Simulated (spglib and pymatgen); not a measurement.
Space group Amm2 (No. 38); a = 4.276 Å, b = 3.442 Å, c = 10.310 Å, α = 90.00°, β = 90.00°, γ = 90.00°

```csv
atom,site,symmetry,x,y,z
Zr,2a,mm2,0.0000,0.0000,0.8581
Ti,2b,mm2,0.5000,0.5000,0.6413
Ni,2b,mm2,0.5000,0.5000,0.9343
Ni,2a,mm2,0.0000,0.0000,0.5729
H,4c,.m.,0.2572,0.0000,0.3065
H,4c,.m.,0.2738,0.0000,0.6838
H,2b,mm2,0.5000,0.5000,0.4399
H,2a,mm2,0.0000,0.0000,0.0730
```

Question: List the spots of the zero-order Laue zone for the beam along [110].

Answer: one of each Friedel pair, out to 0.84 1/Å (kinematic intensities, thin crystal, no double diffraction; above 0.5 % of the strongest):

```csv
hkl,g (1/Å),d (Å),I (%)
002,0.194,5.155,14
1 -1 1,0.385,2.595,100
1 -1 -1,0.385,2.595,100
004,0.388,2.578,93
1 -1 3,0.473,2.114,81
1 -1 -3,0.473,2.114,81
1 -1 5,0.612,1.634,3.4
1 -1 -5,0.612,1.634,3.4
2 -2 0,0.746,1.340,70
2 -2 2,0.771,1.297,5.3
2 -2 -2,0.771,1.297,5.3
1 -1 7,0.775,1.291,0.7
1 -1 -7,0.775,1.291,0.7
008,0.776,1.289,3.9
2 -2 4,0.841,1.189,18
2 -2 -4,0.841,1.189,18
```

The structure is the DFT-relaxed one (GGA, GGA+U or r2SCAN) of Materials Project entry mp-1215245. (spglib and pymatgen; tolerance 0.01 Å.)
